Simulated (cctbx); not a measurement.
**Diagnosing a refinement**

Cell a = 8.1270 Å, b = 8.1270 Å, c = 20.1610 Å, α = 90.00°, β = 90.00°, γ = 120.00°; space group R3m (no. 160). The compound is TlSb3Pb4S4O9.

The data are simulated with cctbx, not measured: Mo Kα, λ = 0.71073 Å, to d = 0.6 Å, 80 % of the full sphere, strongest reflection 40000 counts, noise from counting, a 6 % proportional error and a noise floor of 15 counts (s.d.); no absorption.

An anisotropic refinement with weights 1/σ² prints:

```text
Rint 0.038, 96 unique reflections to 1.61 A
cycle     R1     wR2    GooF  max shift (A)
   1  0.0148  0.0497   1.214   0.02164
   5  0.0125  0.0378   0.925   0.00047
final R1 0.0125 wR2 0.0378 GooF 0.925  parameters 45  data/parameter 2.1
atom        x        y        z      Ueq    occ   su(xyz)  su(Uiso or U11)
Pb1    0.83629  0.16371  0.16461   0.0116  1.000  0.00025  0.0027
Pb2    0.00000  0.00000  0.00347   0.0151  1.000  0.00028  0.0027
Tl1    0.33333  0.66667  0.16611   0.0113  1.000  0.00023  0.0025
Sb1    0.16715  0.83285  0.33100   0.0165  1.000  0.00036  0.0035
S1     0.66667  0.33333  0.20769   0.0054  1.000  0.00109  0.0144
S2     0.86574  0.13426  0.30799   0.0285  1.000  0.00109  0.0122
O1     0.20050  0.79950  0.22800   0.0048  1.000  0.00197  0.0189  NPD
O2     0.80212  0.19788  0.02766   0.0176  1.000  0.00184  0.0223  NPD
O3     0.46781  0.53219  0.10832   0.0502  1.000  0.00233  0.0289
difference map: max 0.34 min -0.20 rms 0.08
Q1    0.9865  0.4932  0.8108    9    0.34  1.73 A from O1
Q2    0.0000  0.0000  0.2375    3    0.34  2.37 A from S2
Q3    0.0000  0.0000  0.5685    3    0.33  1.39 A from Tl1
Q4    0.0000  0.0000  0.3096    3    0.32  1.89 A from S2
Q5    0.9953  0.4977  0.1878    9    0.31  1.67 A from O3
Q6    0.0000  0.0000  0.7909    3    0.28  1.68 A from S1
```

Q: Accept it or mend it, and why?

Mend it. The fault: data cut at low resolution. Against the right model at the same level, R1 goes from 0.0237 to 0.0125 and GooF from 0.89 to 0.93 and O1 and O2 go non-positive-definite. The atoms are right, but there are too few data for the parameters: R1 flatters and the s.u.s grow. Data per parameter fall from 32.1 to 2.1.

The compound is TlSb3Pb4S4O9. The right model at the same level gives:

```text
Rint 0.050, 1444 unique reflections to 0.60 A
cycle     R1     wR2    GooF  max shift (A)
   1  0.0238  0.0588   0.897   0.00389
   3  0.0237  0.0584   0.890   0.00018
final R1 0.0237 wR2 0.0584 GooF 0.890  parameters 45  data/parameter 32.1
atom        x        y        z      Ueq    occ   su(xyz)  su(Uiso or U11)
Pb1    0.83566  0.16434  0.16470   0.0136  1.000  0.00003  0.0001
Pb2    0.00000  0.00000  0.00360   0.0165  1.000  0.00006  0.0002
Tl1    0.33333  0.66667  0.16606   0.0133  1.000  0.00004  0.0001
Sb1    0.16752  0.83248  0.33065   0.0172  1.000  0.00006  0.0002
S1     0.66667  0.33333  0.20729   0.0226  1.000  0.00021  0.0010
S2     0.86613  0.13387  0.30840   0.0304  1.000  0.00020  0.0008
O1     0.20053  0.79947  0.22694   0.0283  1.000  0.00052  0.0025
O2     0.80102  0.19898  0.02647   0.0306  1.000  0.00054  0.0025
O3     0.46787  0.53213  0.10740   0.0373  1.000  0.00062  0.0030
Flack x: 0.009(8)
Hooft y: 0.015(10)  Bijvoet pairs: 715
difference map: max 1.29 min -1.37 rms 0.32
Q1    0.0808  0.5404  0.7898    9    1.41  2.26 A from Pb1
Q2    0.0634  0.1268  0.8867    9    1.35  0.93 A from S1
Q3    0.0265  0.5132  0.6630    9    1.33  0.78 A from S2
Q4    0.2200  0.4400  0.2554    9    1.31  0.63 A from O1
Q5    0.0000  0.0000  0.1281    3    1.31  2.43 A from Pb1
Q6    0.1828  0.3656  0.4921    9    1.29  1.24 A from O3
```

The model was made for the exercise: a known structure type with other elements put in, its volume estimated, not relaxed; displacement parameters are assumed.

Run times and hardware (cctbx, TlSb3Pb4S4O9), all on 1 thread of Arm Neoverse V2, shared host:

| run | wall time |
| --- | --- |
| refinement | 0.52 s |
| refinement (altered settings) | 0.52 s |

[Middle refinement cycles are left out of these outputs.]

[Logs are printed without paths, hosts, clocks, repeated set-up lines and the standing remarks that a program may print on its own settings, such as how far it seeks lower states.]
